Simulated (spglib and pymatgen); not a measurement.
Simulated powder pattern, Fe Kα, λ = 1.93735 Å (kinematic, ideal powder, no thermal factors, no anomalous dispersion; the 14 strongest lines at most, above 1 %, up to 2θ = 90°):

```
2θ (°)  I/Imax (%)
------  ----------
9.60            60
29.11          7.7
30.72         10.0
41.22           29
41.60          100
42.04           30
49.47           28
60.24          7.3
60.34           30
75.39           17
76.17          7.0
76.52           19
81.13          7.8
82.23          6.8
```

**Question.** Pick the candidate that matches the pattern.
(A) Sr2YGaCu2O7, Ima2 (No. 46), a = 23.2259 Å, b = 5.5299 Å, c = 5.4211 Å, α = β = γ = 90.00°
(B) Sr2SmGaCu2O7, Ima2 (No. 46), a = 23.2137 Å, b = 5.5718 Å, c = 5.4526 Å, α = β = γ = 90.00°
(C) Sr2LaGaCu2O7, Ima2 (No. 46), a = 23.3207 Å, b = 5.6279 Å, c = 5.4939 Å, α = β = γ = 90.00°
(D) Sr2ErGaCu2O7, Ima2 (No. 46), a = 23.1642 Å, b = 5.5038 Å, c = 5.4006 Å, α = β = γ = 90.00°

**Answer.** D, Sr2ErGaCu2O7, Ima2 (No. 46), a = 23.1642 Å, b = 5.5038 Å, c = 5.4006 Å, α = β = γ = 90.00°

Other candidates: Sr2LaGaCu2O7, DFT-relaxed, Materials Project mp-541332; Sr2YGaCu2O7, DFT-relaxed, Materials Project mp-556575; Sr2SmGaCu2O7, DFT-relaxed, Materials Project mp-541330.

Coordinates from mp-541324 of the Materials Project (computed, not measured). (spglib and pymatgen; tolerance 0.01 Å.)
